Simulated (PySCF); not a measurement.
Gas-phase reaction: TiBr4 + 4 Cl = TiCl4 + 2 Br2

Computed with PySCF (xtb for GFN2) and rigid-rotor harmonic-oscillator thermochemistry at 1 bar. † marks an energy on the PBE0/def2-TZVP geometry and frequencies; other levels use their own. 6-31G* has spherical d functions here. Open shells (unrestricted): Cl (multiplicity 2); the rest are closed-shell singlets. GFN2 has no spin-polarisation term. Spin-orbit splitting is ignored; it lowers the true energy and changes the entropy of Cl. B3LYP is the form with VWN-RPA correlation. Br: all electrons, no relativistic terms.

| level | ΔH°(298 K), kJ |
|---|---|
| B3LYP/6-31G* | (withheld) |
| B3LYP/def2-TZVP† | -625 |
| GFN2-xTB | -723 |
| HF/6-31G* | (withheld) |
| HF/def2-TZVP† | (withheld) |
| M06-2X/def2-TZVP† | (withheld) |
| PBE0/def2-QZVP† | -656 |
| PBE0/def2-SVP† | -632 |
| PBE0/def2-TZVP | -652 |

### Question
Fill in the missing entries.

### Answer

- B3LYP/6-31G*, ΔH°(298 K), kJ: -582
- HF/6-31G*, ΔH°(298 K), kJ: -261
- HF/def2-TZVP†, ΔH°(298 K), kJ: -336
- M06-2X/def2-TZVP†, ΔH°(298 K), kJ: -650
